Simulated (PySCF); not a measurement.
Gas-phase reaction: (CH3)3SiH ⇌ SiH4 + C3H6 (cyclic)

Computed with PySCF (xtb for GFN2) and rigid-rotor harmonic-oscillator thermochemistry at 1 bar. † marks an energy on the PBE0/def2-TZVP geometry and frequencies; other levels use their own. All species are closed-shell singlets. B3LYP is the form with VWN-RPA correlation. The harmonic model lacks anharmonicity and excited electronic states, which grow with temperature; levels with a mode under 35 cm⁻¹ are left out. Internal rotation in (CH3)3SiH is treated as a harmonic vibration of one conformer, which makes the entropy rough.

ΔH° and ΔS° at 298 K: B3LYP/def2-TZVP† 215 kJ, 110 J/K; GFN2-xTB 30 kJ, 101 J/K; HF/def2-TZVP† 203 kJ, 110 J/K; PBE0/def2-SVP† 214 kJ, 110 J/K; ωB97M-V/def2-TZVP† 234 kJ, 110 J/K.

Task: With the heat capacities included, give log10 K (1 bar) at 600, 800, 1400, 1600, 2000 K from B3LYP/def2-TZVP†, GFN2-xTB, HF/def2-TZVP†, PBE0/def2-SVP†, ωB97M-V/def2-TZVP†.

Result: 
| T (K) | B3LYP/def2-TZVP† | GFN2-xTB | HF/def2-TZVP† | PBE0/def2-SVP† | ωB97M-V/def2-TZVP† |
|---|---|---|---|---|---|
| 600 | -13.2 | 2.5 | -12.2 | -13.1 | -14.8 |
| 800 | -8.6 | 3.1 | -7.9 | -8.6 | -9.9 |
| 1400 | -2.9 | 3.6 | -2.5 | -2.9 | -3.6 |
| 1600 | -2.0 | 3.7 | -1.6 | -2.0 | -2.6 |
| 2000 | -0.7 | 3.8 | -0.4 | -0.7 | -1.2 |
